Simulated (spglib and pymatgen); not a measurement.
Space group P-3m1 (No. 164); a = 2.976 Å, b = 2.976 Å, c = 14.518 Å, α = 90.00°, β = 90.00°, γ = 120.00°

| atom | site | symmetry | x | y | z |
|---|---|---|---|---|---|
| Li | 2d | 3m. | 0.6667 | 0.3333 | 0.3385 |
| Li | 1a | -3m. | 0.0000 | 0.0000 | 0.0000 |
| Li | 1b | -3m. | 0.0000 | 0.0000 | 0.5000 |
| V | 2d | 3m. | 0.3333 | 0.6667 | 0.1686 |
| O | 2d | 3m. | 0.6667 | 0.3333 | 0.0909 |
| O | 2c | 3m. | 0.0000 | 0.0000 | 0.2464 |
| F | 2d | 3m. | 0.3333 | 0.6667 | 0.4190 |

In the conventional cell, repeated periodically, the O atom at (0.0000, 0.0000, 0.2464) of the first cell is replaced by Sc; no atom relaxes.

Question: What space group results, and how do the sites split?

Answer: Trigonal, point group 3m (order 6, from 12), Pearson symbol hP12. Sites in one of the equivalent settings:

Space group P3m1 (No. 156); a = b = 2.976 Å, c = 14.518 Å, α = β = 90.00°, γ = 120.00°

```
atom  site  symmetry       x       y       z
----  ----  --------  ------  ------  ------
Li      1c       3m.  0.6667  0.3333  0.3385
Li      1b       3m.  0.3333  0.6667  0.6615
Li      1a       3m.  0.0000  0.0000  0.0000
Li      1a       3m.  0.0000  0.0000  0.5000
V       1c       3m.  0.6667  0.3333  0.8314
V       1b       3m.  0.3333  0.6667  0.1686
O       1c       3m.  0.6667  0.3333  0.0909
O       1b       3m.  0.3333  0.6667  0.9091
Sc      1a       3m.  0.0000  0.0000  0.2464
O       1a       3m.  0.0000  0.0000  0.7536
F       1c       3m.  0.6667  0.3333  0.5810
F       1b       3m.  0.3333  0.6667  0.4190
```

Structure: Materials Project mp-753128, relaxed with DFT. Analysis: spglib and pymatgen, 0.01 Å.
